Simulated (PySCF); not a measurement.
C2H3BO3, SMILES O=C1COB1O.

The structure is a stationary point at PBE-D3(BJ)/def2-SVP. This is a generated structure with no PubChem entry under its InChIKey; it may be hypothetical. The values are those of a single conformer.

Method: PBE-D3(BJ)/def2-SVP (PySCF).

Frequencies are harmonic and unscaled.

Computed vibrational spectrum:
```csv
mode,ν (cm⁻¹),IR (km/mol),moving atoms (share of kinetic energy)
1,152,14.8,"O 52 %, H 24 %, C 23 %"
2,246,7.0,"O 80 %, H 10 %"
3,277,21.0,"C 35 %, B 29 %, O 27 %, H 10 %"
4,487,0.2,"O 40 %, C 29 %, B 15 %, H 15 %"
5,488,91.4,H 90 %
6,597,9.7,"B 44 %, H 33 %, C 16 %"
7,631,0.4,"O 57 %, C 30 %"
8,678,8.2,"O 55 %, C 24 %, B 13 %"
9,896,0.7,"O 35 %, C 32 %, H 32 %"
10,906,2.6,"C 46 %, H 44 %"
11,941,237.9,"H 46 %, C 39 %, O 15 %"
12,978,78.6,"C 58 %, O 35 %"
13,1117,0.3,H 88 %
14,1153,64.2,"H 41 %, B 27 %, C 20 %, O 11 %"
15,1259,43.6,"H 39 %, B 26 %, O 21 %, C 13 %"
16,1396,24.6,H 87 %
17,1514,305.0,"B 70 %, O 20 %"
18,1839,169.5,"C 63 %, O 36 %"
19,2971,21.0,H 95 %
20,3042,12.8,"H 90 %, C 10 %"
21,3768,132.5,H 94 %
```
